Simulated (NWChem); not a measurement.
System: CH₂FNOSi; SMILES C1O[Si@@H](F)N=1

```xyz
7

F      0.0082     1.7986    -0.4723
Si    -0.0583     0.4560     0.4033
N     -1.1092    -0.8490    -0.1392
C      0.0060    -1.4588    -0.3239
O      1.1304    -0.7183    -0.0693
H     -0.0160     0.8392     1.8262
H      0.1649    -2.5000    -0.6448
```
Atoms are numbered in this order, from 1.

Computed with NWChem. Structure relaxed at the PBE0/def2-SVP level. Level: B3LYP/def2-SVP with SMD (1 M gas to 1 M solution), gas-phase geometry. Reactions with the solvent are ignored.

Problem. Estimate the computed values for solvent ethyl acetate. Quantities: solvation free energy (kcal/mol); cavity-dispersion-structure term (kcal/mol); dipole in solution (D).

Solution. 
```json
{
  "solvation free energy (kcal/mol)": "-4.0",
  "cavity-dispersion-structure term (kcal/mol)": "0.6",
  "dipole in solution (D)": "1.63"
}
```
